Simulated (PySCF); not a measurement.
Gas-phase reaction: SiH2Cl + SiCl3 ⇌ 2 SiHCl2

Computed with PySCF and rigid-rotor harmonic-oscillator thermochemistry at 1 bar. † marks an energy on the PBE0/def2-TZVP geometry and frequencies; other levels use their own. MP2 freezes the core. 6-31G* has spherical d functions here. Open shells (unrestricted): SiH2Cl (multiplicity 2), SiCl3 (multiplicity 2), SiHCl2 (multiplicity 2). SiH2Cl, SiHCl2: computed as isolated molecules; such fragments, hydroxides, amides, oligomers or adducts are transient or little studied in the gas. MP2 isn't extrapolated to the basis-set limit.

| level | ΔH°(298 K), kJ |
|---|---|
| HF/6-31G* | (withheld) |
| MP2/def2-SVP† | 2 |
| MP2/def2-TZVPP† | 0 |
| PBE/def2-SVP | -1 |
| PBE/def2-TZVP† | (withheld) |
| PBE0/def2-SVP† | (withheld) |
| PBE0/def2-TZVP | -3 |

Problem. What belongs in the gaps?

Solution. 
- HF/6-31G*, ΔH°(298 K), kJ: -5
- PBE/def2-TZVP†, ΔH°(298 K), kJ: -4
- PBE0/def2-SVP†, ΔH°(298 K), kJ: -1
